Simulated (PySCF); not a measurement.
Gas-phase reaction: CH3GeH3 + 2 CH2Cl2 → GeH3Cl + 3 HCl + C3H4 (allene)

Computed with PySCF and rigid-rotor harmonic-oscillator thermochemistry at 1 bar. † marks an energy on the PBE0/def2-TZVP geometry and frequencies; other levels use their own. MP2 and CCSD(T) freeze the core. 6-31G* has spherical d functions here. All species are closed-shell singlets. Ge: all electrons, no relativistic terms. MP2 isn't extrapolated to the basis-set limit. CCSD(T) isn't extrapolated to the basis-set limit.

```json
[
 {"level": "BLYP/def2-TZVP†", "ΔH°(298 K), kJ": "-39"},
 {"level": "CCSD(T)/def2-SVP†", "ΔH°(298 K), kJ": "?"},
 {"level": "HF/6-31G*", "ΔH°(298 K), kJ": "?"},
 {"level": "HF/def2-TZVP†", "ΔH°(298 K), kJ": "-45"},
 {"level": "M06-2X/def2-TZVP†", "ΔH°(298 K), kJ": "?"},
 {"level": "MP2/def2-TZVPP†", "ΔH°(298 K), kJ": "?"},
 {"level": "PBE/def2-TZVP†", "ΔH°(298 K), kJ": "16"},
 {"level": "PBE0/def2-SVP†", "ΔH°(298 K), kJ": "22"},
 {"level": "PBE0/def2-TZVP", "ΔH°(298 K), kJ": "26"},
 {"level": "LDA/def2-TZVP†", "ΔH°(298 K), kJ": "74"}
]
```

**Question.** Complete the blanks.

**Answer.** 
- CCSD(T)/def2-SVP†, ΔH°(298 K), kJ: -27
- HF/6-31G*, ΔH°(298 K), kJ: 9
- M06-2X/def2-TZVP†, ΔH°(298 K), kJ: 10
- MP2/def2-TZVPP†, ΔH°(298 K), kJ: 12
